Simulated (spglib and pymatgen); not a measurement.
```cif
data_Cd4Cs4Tb4Te12
_chemical_formula_sum 'Cs4 Tb4 Cd4 Te12'
_space_group_name_H-M_alt 'Cmcm'
_space_group_IT_number 63
_space_group_name_Hall '-C 2c 2'
_cell_length_a 4.56043
_cell_length_b 17.38120
_cell_length_c 11.91726
_cell_angle_alpha 90.000
_cell_angle_beta 90.000
_cell_angle_gamma 90.000
loop_
_atom_site_label
_atom_site_type_symbol
_atom_site_symmetry_multiplicity
_atom_site_Wyckoff_symbol
_atom_site_fract_x
_atom_site_fract_y
_atom_site_fract_z
_atom_site_occupancy
Cs1 Cs 4 c 0.00000 0.24922 0.75000 1
Tb1 Tb 4 a 0.00000 0.00000 0.00000 1
Cd1 Cd 4 c 0.00000 0.46325 0.25000 1
Te1 Te 8 f 0.00000 0.37979 0.04719 1
Te2 Te 4 c 0.00000 0.06536 0.25000 1
```

Question: How many optical modes are there at Γ, of which symmetry, and which show in IR and Raman spectra?

Answer: Point group mmm, 12 atoms in the primitive cell, 36 modes. Γ = 5Ag + 4B1g + B2g + 5B3g + 2Au + 7B1u + 7B2u + 5B3u. Acoustic: B1u + B2u + B3u. IR active: 6B1u + 6B2u + 4B3u. Raman active: 5Ag + 4B1g + B2g + 5B3g. Silent: 2Au. (Labels as in phonopy's character tables, standard setting.)

The structure is the DFT-relaxed one (GGA, GGA+U or r2SCAN) of Materials Project entry mp-12495. By spglib and pymatgen, symprec 0.01 Å.
